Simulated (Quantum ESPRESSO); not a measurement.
Field gradients of KNaICl from a PBE PAW density (pw.x of a modified build of Quantum ESPRESSO, JTH datasets) with the all-electron reconstruction of Petrilli and co-workers. The input of pw.x:

```
&CONTROL
  calculation = 'scf'
  prefix = 'x'
  pseudo_dir = './pseudo'
  outdir = './out'
  tprnfor = .true.
/
&SYSTEM
  ibrav = 0
  nat = 4
  ntyp = 4
  ecutwfc = 60
  ecutrho = 240
  occupations = 'fixed'
  nbnd = 20
/
&ELECTRONS
  conv_thr = 1e-11
/
ATOMIC_SPECIES
K 39.098 K.GGA_PBE-JTH.UPF
Na 22.990 Na.GGA_PBE-JTH.UPF
I 126.904 I.GGA_PBE-JTH.UPF
Cl 35.450 Cl.GGA_PBE-JTH.UPF
CELL_PARAMETERS angstrom
    4.532952000000     0.000000000000     0.000000000000
    0.000000000000     4.532952000000     0.000000000000
    0.000000000000     0.000000000000     6.750869400000
ATOMIC_POSITIONS crystal
K      0.500000000000     0.500000000000     0.500000000000
Na     0.000000000000     0.000000000000     0.000000000000
I      0.500000000000     0.500000000000     0.000000000000
Cl     0.000000000000     0.000000000000     0.500000000000
K_POINTS automatic
5 5 4 0 0 0
```
The cell was made here from a computed Materials Project entry: strained by -1 % along the unique axis and by +0.5 % across it, atoms relaxed (PBE without dispersion, pw.x of Quantum ESPRESSO, symmetry kept). The parent is KNaICl in P4/mmm; whether this form has been observed was not checked. Stability against distortions was not tested.

Vzz is the sum of three terms, each taken along its main axis: the smooth valence density, the ions (nucleus and frozen core) with the augmentation charges of all other spheres, and the all-electron minus smooth density in the atom's own sphere. The split hangs on the datasets.  Cores are frozen. Against all-electron runs on small test molecules, this scheme's |Vzz| missed by +10 % on K, −3 to −9 % on Cl. Na, I had no test against all-electron runs. Spin–orbit coupling is left out, a limit on I.

| site | smooth valence density | ions and other spheres | own sphere | Vzz (a.u.) |
|---|---|---|---|---|
| K (atom 1) | 0.046 | -0.041 | … | … |
| Na (atom 2) | 0.004 | -0.002 | … | … |
| I (atom 3) | -0.042 | 0.034 | … | … |
| Cl (atom 4) | 0.086 | -0.072 | … | … |

Question: Complete the blanks.

Answer: 
- K (atom 1), own sphere: 0.033
- K (atom 1), Vzz (a.u.): 0.037
- Na (atom 2), own sphere: 0.051
- Na (atom 2), Vzz (a.u.): 0.052
- I (atom 3), own sphere: -0.893
- I (atom 3), Vzz (a.u.): -0.902
- Cl (atom 4), own sphere: 0.154
- Cl (atom 4), Vzz (a.u.): 0.168
